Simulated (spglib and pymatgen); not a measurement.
An unreduced description of a crystal follows.

```xyz
28
Lattice="3.9762 -8.7833 5.6517 14.8540 -4.5686 4.5486 -3.0325 9.2594 5.4740" Properties=species:S:1:pos:R:3 pbc="T T T"
Al    12.6143    -1.1425     9.3734
Al     5.5355    -0.4809     4.3325
Cs     2.0823    -0.5064     6.7222
Cs     4.0575    -1.8745    10.1306
Cs     5.1897    -5.3316     8.0868
Cs     8.5489    -0.1343     9.6751
Cs     1.7300    -0.6842     2.5683
Cs     1.5658     3.6294     6.5890
Cs     9.6811    -3.5914     7.6313
Cs    12.4449    -6.8153    11.7263
Cs    10.0335    -3.4136    11.7852
Cs     3.2146    -3.9635     4.6784
Cs    12.0926    -6.9931     7.5724
Cs    13.5771   -10.2724     9.6825
K     13.6662    -2.9186    12.9603
K     11.1159     2.7148     9.3354
K      7.0339    -4.3383     4.3705
K      5.0889     1.6006     7.8814
K     13.0609    -3.2240     5.8245
K      8.4599    -7.4881     6.3973
Sb     6.2186    -1.6343     6.6620
Sb    13.5875    -3.6477     9.3981
Sb    12.3243     0.2092    11.6782
Sb     4.5623     2.0243     4.3078
Sb     5.8255    -1.8326     2.0277
Sb     7.5587     3.8180     9.5900
Sb    11.9312     0.0108     7.0439
Sb     2.1198     1.7107    10.1415
```

**Question.** Find the space group, the conventional cell and the occupied Wyckoff positions.

**Answer.** Hexagonal, point group 6/mmm, Pearson symbol hP28; the primitive cell holds 28 atoms. Sites, in one of the equivalent choices of origin:

Space group P6₃/mmc (No. 194); a = b = 11.1758 Å, c = 11.7178 Å, α = β = 90.00°, γ = 120.00°

```csv
atom,site,symmetry,x,y,z
K,6h,mm2,0.1195,0.2391,0.2500
Cs,12k,.m.,0.4178,0.2089,0.0436
Al,2c,-6m2,0.3333,0.6667,0.2500
Sb,2a,-3m.,0.0000,0.0000,0.0000
Sb,6h,mm2,0.0556,0.5278,0.2500
```

Structure: Materials Project mp-17120, relaxed with DFT. (spglib and pymatgen; tolerance 0.01 Å.)
